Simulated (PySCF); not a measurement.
Gas-phase reaction: 2 ZrOCl₂ + 4 Cl ⇌ 2 ZrCl₄ + O₂

Computed with PySCF (xtb for GFN2) and rigid-rotor harmonic-oscillator thermochemistry at 1 bar. † marks an energy on the PBE0/def2-TZVP geometry and frequencies; other levels use their own. MP2 freezes the core. Open shells (unrestricted): Cl (multiplicity 2, electronic degeneracy 6), O₂ (multiplicity 3); the rest are closed-shell singlets. GFN2 has no spin-polarisation term. Spin-orbit splitting is ignored; it lowers the true energy and changes the entropy of Cl. Zr: scalar-relativistic def2 core potential, no spin-orbit coupling. ZrOCl₂: computed as isolated molecules; such fragments, hydroxides, amides, oligomers or adducts are transient or little studied in the gas. MP2 isn't extrapolated to the basis-set limit; its ΔH°(298 K) is -927.2 kJ in def2-SVP and -962.0 kJ in def2-TZVPP. The harmonic model lacks anharmonicity and excited electronic states, which grow with temperature; levels with a mode under 35 cm⁻¹ are left out. Soft modes under 120 cm⁻¹ make the harmonic entropy rough for ZrOCl₂, ZrCl₄.

ΔH° and ΔS° at 298 K: GFN2-xTB -1032 kJ, -377 J/K; M06-2X/def2-TZVP† -1045 kJ, -413 J/K; MP2/def2-SVP† -927 kJ, -413 J/K; PBE/def2-TZVP† -1055 kJ, -413 J/K.

**Question.** With the heat capacities included, give log10 K (1 bar) at 500, 600, 1200, 1800, 2500 K from GFN2-xTB, M06-2X/def2-TZVP†, MP2/def2-SVP†, PBE/def2-TZVP†.

**Answer.** 
```csv
T (K),GFN2-xTB,M06-2X/def2-TZVP†,MP2/def2-SVP†,PBE/def2-TZVP†
500,88.1,87.6,75.3,88.7
600,70.2,69.4,59.2,70.3
1200,25.3,23.9,18.8,24.4
1800,10.3,8.8,5.4,9.1
2500,2.0,0.4,-2.1,0.6
```
